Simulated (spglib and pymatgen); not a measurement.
**LiLaGe₂ in Pnma**

Space group Pnma (No. 62); a = 7.9098 Å, b = 4.0103 Å, c = 10.8916 Å, α = β = γ = 90.00°

```csv
atom,site,symmetry,x,y,z
Li,4c,.m.,0.4926,0.2500,0.3891
La,4c,.m.,0.1390,0.2500,0.6342
Ge,4c,.m.,0.2187,0.2500,0.9301
Ge,4c,.m.,0.1604,0.2500,0.3185
```

In the conventional cell, repeated periodically, the La atom at (0.1390, 0.2500, 0.6342) of the first cell is replaced by Sc; no atom relaxes.

Q: Which space group has the crystal after this change?

A: Monoclinic, point group m (order 2, from 8), Pearson symbol mP16. Geometry alone; nothing is said of energy. Sites in one of the equivalent settings:

Space group Pm (No. 6); a = 7.9098 Å, b = 4.0103 Å, c = 10.8916 Å, α = β = γ = 90.00°

| atom | site | symmetry | x | y | z |
|---|---|---|---|---|---|
| Li | 1a | m | 0.4926 | 0.0000 | 0.3891 |
| Li | 1b | m | 0.5074 | 0.5000 | 0.6109 |
| Li | 1b | m | 0.0074 | 0.5000 | 0.8891 |
| Li | 1a | m | 0.9926 | 0.0000 | 0.1109 |
| La | 1a | m | 0.6390 | 0.0000 | 0.8658 |
| La | 1b | m | 0.3610 | 0.5000 | 0.1342 |
| La | 1b | m | 0.8610 | 0.5000 | 0.3658 |
| Sc | 1a | m | 0.1390 | 0.0000 | 0.6342 |
| Ge | 1a | m | 0.7187 | 0.0000 | 0.5699 |
| Ge | 1b | m | 0.2813 | 0.5000 | 0.4301 |
| Ge | 1b | m | 0.7813 | 0.5000 | 0.0699 |
| Ge | 1a | m | 0.2187 | 0.0000 | 0.9301 |
| Ge | 1a | m | 0.1604 | 0.0000 | 0.3185 |
| Ge | 1b | m | 0.8396 | 0.5000 | 0.6815 |
| Ge | 1b | m | 0.3396 | 0.5000 | 0.8185 |
| Ge | 1a | m | 0.6604 | 0.0000 | 0.1815 |

Structure: Materials Project mp-1188255, relaxed with DFT. Analysis: spglib and pymatgen, 0.01 Å.
